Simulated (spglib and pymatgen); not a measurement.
Sc2VO5: tetragonal, a = 7.7926 Å, b = 7.7926 Å, c = 14.5779 Å, α = 90.00°, β = 90.00°, γ = 90.00°.

Task: Give the spacings of the planes (-1 1 2) and (122) and the angle between them.

Result: d(-1 1 2) = 4.396 Å, d(122) = 3.144 Å, angle between normals 60.8°; both lie in the zone [-2 4 -3].

Task: Give the spacings of the planes (021) and (120) and the angle between them.

Result: d(021) = 3.764 Å, d(120) = 3.485 Å, angle between normals 30.2°; both lie in the zone [-2 1 -2].

Task: Give the spacings of the planes (2 0 -1) and (-2 3 2) and the angle between them.

Result: d(2 0 -1) = 3.764 Å, d(-2 3 2) = 2.072 Å, angle between normals 126.0°; both lie in the zone [3 -2 6].

The structure is the DFT-relaxed one (GGA, GGA+U or r2SCAN) of Materials Project entry mp-1201569. Analysis: spglib and pymatgen, 0.01 Å.
